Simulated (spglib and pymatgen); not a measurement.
An unreduced description of a crystal follows.

```cif
data_O16Se4Tl8
_chemical_formula_sum 'O16 Se4 Tl8'
_space_group_name_H-M_alt 'P 1'
_space_group_IT_number 1
_cell_length_a 14.67575
_cell_length_b 10.66123
_cell_length_c 6.29741
_cell_angle_alpha 90.000
_cell_angle_beta 64.589
_cell_angle_gamma 43.410
loop_
_space_group_symop_operation_xyz
  'x, y, z'
loop_
_atom_site_label
_atom_site_type_symbol
_atom_site_fract_x
_atom_site_fract_y
_atom_site_fract_z
_atom_site_occupancy
O1 O 0.61582 0.23342 0.08245 1
O2 O 0.91080 0.03631 0.92893 1
O3 O 0.42134 0.02577 0.06721 1
O4 O 0.71836 0.83356 0.64836 1
O5 O 0.41080 0.14331 0.57775 1
O6 O 0.21836 0.73094 0.24320 1
O7 O 0.11582 0.53616 0.01419 1
O8 O 0.92134 0.13277 0.41839 1
O9 O 0.11378 0.33552 0.75294 1
O10 O 0.63537 0.68740 0.58036 1
O11 O 0.13537 0.04308 0.47718 1
O12 O 0.21632 0.93566 0.98195 1
O13 O 0.71632 0.63292 0.91369 1
O14 O 0.19677 0.48168 0.51896 1
O15 O 0.69677 0.12600 0.41578 1
O16 O 0.61378 0.43814 0.34778 1
Se1 Se 0.21072 0.37319 0.71422 1
Se2 Se 0.12142 0.96249 0.28192 1
Se3 Se 0.62142 0.79589 0.80352 1
Se4 Se 0.71072 0.20659 0.19262 1
Tl1 Tl 0.74439 0.83712 0.19505 1
Tl2 Tl 0.08775 0.33196 0.35169 1
Tl3 Tl 0.41123 0.87454 0.47765 1
Tl4 Tl 0.42091 0.29454 0.96797 1
Tl5 Tl 0.91123 0.30422 0.02817 1
Tl6 Tl 0.58775 0.49376 0.80109 1
Tl7 Tl 0.24439 0.67532 0.64445 1
Tl8 Tl 0.92091 0.86486 0.51849 1
```

Question: Find the space group, the conventional cell and the occupied Wyckoff positions.

Answer: Orthorhombic, point group 222, Pearson symbol oP28; the primitive cell holds 28 atoms. Sites, in one of the equivalent choices of origin:

Space group P2₁2₁2₁ (No. 19); a = 6.2974 Å, b = 7.8777 Å, c = 10.6612 Å, α = 90.00°, β = 90.00°, γ = 90.00°

```tsv
atom	site	symmetry	x	y	z
Tl	4a	1	0.5253	0.2452	0.2148
Tl	4a	1	0.0253	0.4217	0.4191
Se	4a	1	0.0108	0.9553	0.4167
O	4a	1	0.9256	0.2553	0.0535
O	4a	1	0.1984	0.4693	0.1778
O	4a	1	0.4526	0.4477	0.4487
O	4a	1	0.2159	0.0503	0.3486
```

Structure: Materials Project mp-559961, relaxed with DFT. By spglib and pymatgen, symprec 0.01 Å.
